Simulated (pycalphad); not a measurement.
Computed with pycalphad from the COST 507 light-alloy database (1999), at 1 atm. These are 1990s assessments: newer ones move some temperatures and phases. Phase fractions are per mole of atoms.

Compare equilibrium and Scheil-Gulliver solidification of Zr-14.46Al (at.%).

Both start at the liquidus, 1927 K. In full equilibrium the last liquid goes at 1772 K (range 155 K), and at 1700 K the alloy holds BCC_A2. With no diffusion in the solid (Scheil-Gulliver, steps of 4 K) the liquid lasts to an invariant point at 1649 K (range 278 K), where the last 0.15 of it freezes; the solid then holds BCC_A2 0.93, AL3ZR5 0.07.

```tsv
last step ahead of the change, T (K)	liquid left there	liquid composition there (at.%)	solids forming below it
1927	1.00	14.5 Al	BCC_A2
1649	0.15	29.8 Al	AL3ZR5 + BCC_A2
```
Solids once formed stay as they are in this model, so peritectic reactions do not proceed; the changes are located to one step.

BCC_A2 is bcc.
